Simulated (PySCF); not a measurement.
Gas-phase reaction: 2 BH₂F + 2 F ⇌ 2 BHF₂ + H₂

Energies from PySCF (xtb for GFN2), thermal terms from the rigid-rotor harmonic-oscillator model, ideal gas at 1 bar. † marks an energy on the PBE0/def2-TZVP geometry and frequencies; other levels use their own. MP2 and CCSD(T) freeze the core. 6-31G* has spherical d functions here. Open shells (unrestricted): F (multiplicity 2, electronic degeneracy 6); the rest are closed-shell singlets. GFN2 has no spin-polarisation term. Spin-orbit splitting is ignored; it lowers the true energy and changes the entropy of F. B3LYP is the form with VWN-RPA correlation. BH₂F: computed as isolated molecules; such fragments, hydroxides, amides, oligomers or adducts are transient or little studied in the gas. MP2 isn't extrapolated to the basis-set limit; its ΔH°(298 K) is -1020.9 kJ in def2-SVP and -1047.4 kJ in def2-TZVPP. CCSD(T) isn't extrapolated to the basis-set limit; its ΔH°(298 K) is -963.8 kJ in def2-SVP and -987.7 kJ in def2-TZVPP. The harmonic model lacks anharmonicity and excited electronic states, which grow with temperature; levels with a mode under 35 cm⁻¹ are left out.

```tsv
level	ΔE electronic, kJ	ΔH°(298 K), kJ	ΔS°(298 K), J/K	ΔG°(1000 K), kJ
B3LYP/def2-TZVP†	-989	-990	-147	-843
CCSD(T)/def2-TZVPP†	-987	-988	-147	-841
GFN2-xTB	-798	-803	-144	-660
HF/6-31G*	-728	-729	-148	-581
HF/def2-TZVP†	-740	-740	-147	-593
M06-2X/def2-TZVP†	-1014	-1014	-147	-868
MP2/def2-TZVPP†	-1047	-1047	-147	-901
ωB97X-V/def2-TZVP†	-992	-992	-147	-846
```
ΔH° is lowest at MP2/def2-TZVPP† and highest at HF/6-31G*. No reference value is set beside these.
